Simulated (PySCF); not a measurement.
Gas-phase reaction: 3 Cl₂ + 3 SiH = H₃SiSiCl₃ + SiCl₃

Method: PySCF energies plus ideal-gas RRHO corrections (1 bar). † marks an energy on the PBE0/def2-TZVP geometry and frequencies; other levels use their own. MP2 freezes the core. Open shells (unrestricted): SiH (multiplicity 2), SiCl₃ (multiplicity 2); the rest are closed-shell singlets. Spin-orbit splitting is ignored; it lowers the true energy and changes the entropy of SiH. H₃SiSiCl₃: computed as isolated molecules; such fragments, hydroxides, amides, oligomers or adducts are transient or little studied in the gas. MP2 isn't extrapolated to the basis-set limit.

```
level               ΔH°(298 K), kJ
------------------  --------------
MP2/def2-SVP†                -1932
MP2/def2-TZVPP†              -1977
PBE0/def2-QZVP†                ___
PBE0/def2-TZVP                 ___
r2SCAN/def2-TZVP†            -1956
ωB97M-V/def2-TZVP†             ___
```

**Question.** What belongs in the gaps?

**Answer.** 
- PBE0/def2-QZVP†, ΔH°(298 K), kJ: -1881
- PBE0/def2-TZVP, ΔH°(298 K), kJ: -1887
- ωB97M-V/def2-TZVP†, ΔH°(298 K), kJ: -1889
